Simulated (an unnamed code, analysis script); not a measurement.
Computed results, one entry a study.

```
Collinear and non-collinear states of MnSb
1.0
     4.15000    0.00000    0.00000
    -2.07500    3.59401    0.00000
     0.00000    0.00000   11.56000
Mn Sb
4 4
Direct
  0.00000 0.00000 0.00000
  0.00000 0.00000 0.50000
  0.00000 0.00000 0.25000
  0.00000 0.00000 0.75000
  0.33333 0.66667 0.12500
  0.33333 0.66667 0.62500
  0.66667 0.33333 0.37500
  0.66667 0.33333 0.87500
# method: PBE, PAW set soft_1; spinors, patterns of moment directions started one by one (and 2 further levels or steps)
# program: the unnamed code and analysis script 1
# settings of one run: cutoff 420 eV, 11×11×4 k-mesh, Fermi-Dirac occupations, smearing width 0.05 eV, patterns started 6
# notes: The database entry behind the starting cell differs from later determinations by our own check (a about 0.5 % long). Without spin–orbit coupling only the angles between moments count. Only the listed patterns were tried. In doubt: the program’s search for lower states was switched off, so a lower magnetic state than those reached may exist.
# lowest state found: ferromagnetic
# mean cosine between nearest magnetic neighbours there: 1.0
# net moment of the lowest state: 13.4 μB a cell
# mean moment in the lowest state: 3.43 μB
```

Wall times in the study that this comes from, which may hold more runs than are used here (unnamed code, MnSb, 8 atoms, cutoff 420 eV), on shared hosts:

| run | level | k-mesh | hardware | runs | wall time |
| --- | --- | --- | --- | --- | --- |
| SCF | PBE, spin-polarised | 6×6×2 | 2 threads of Arm Neoverse V1 | 1 | 16 s |
| SCF, from a saved state | PBE, spin-polarised | 11×11×4 | 4 threads of Arm Neoverse V1 | 1 | 16 s |
| SCF | PBE, noncollinear | 11×11×4 | 2 threads of Arm Neoverse V1 | 6 | 3.3 to 32 min each |

Each time is that of one step. Some steps read the files of earlier runs, which need not all be listed here.

[Logs and program files are shortened in this print: banners, set-up blocks, solver, clock and traceback lines can be left out without a mark of their own.]

[Logs are printed without paths, hosts, clocks, repeated set-up lines and the standing remarks that a program may print on its own settings, such as how far it seeks lower states.]

[Hosts, paths, dates, database ids (printed as entryN), source tags and the programs' standing remarks are cut or masked in the printed files.]
